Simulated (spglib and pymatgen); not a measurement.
## Cs(AsIr)2 in I4/mmm

```cif
data_As4Cs2Ir4
_chemical_formula_sum 'Cs2 As4 Ir4'
_space_group_name_H-M_alt 'I4/mmm'
_space_group_IT_number 139
_space_group_name_Hall '-I 4 2'
_cell_length_a 4.04184
_cell_length_b 4.04184
_cell_length_c 14.81933
_cell_angle_alpha 90.000
_cell_angle_beta 90.000
_cell_angle_gamma 90.000
loop_
_atom_site_label
_atom_site_type_symbol
_atom_site_symmetry_multiplicity
_atom_site_Wyckoff_symbol
_atom_site_fract_x
_atom_site_fract_y
_atom_site_fract_z
_atom_site_occupancy
Cs1 Cs 2 a 0.00000 0.00000 0.00000 1
As1 As 4 e 0.00000 0.00000 0.34310 1
Ir1 Ir 4 d 0.00000 0.50000 0.25000 1
```

**Question.** Do the factor-group analysis of the Γ-point phonons.

**Answer.** Point group 4/mmm, 5 atoms in the primitive cell, 15 modes. Γ = A1g + B1g + 2Eg + 3A2u + 3Eu. Acoustic: A2u + Eu. IR active: 2A2u + 2Eu. Raman active: A1g + B1g + 2Eg. Silent: none. (Labels as in phonopy's character tables, standard setting.)

**Question.** Which tensor components does the point group allow?

**Answer.** 
* **Point group**: 4/mmm
* **Centre of inversion**: yes
* **Chiral (Sohncke) group**: no
* **Spontaneous polarisation**: forbidden
* **Dielectric tensor**: 2 independent; non-zero ε11, ε22, ε33
* **Piezoelectric tensor**: all zero
* **Elastic tensor**: 6 independent; non-zero C11, C12, C13, C22, C23, C33, C44, C55, C66

(Cartesian frame: a along x, b in the xy plane; Voigt indices.)

Coordinates from mp-1206348 of the Materials Project (computed, not measured). Worked out with spglib and pymatgen to 0.01 Å.
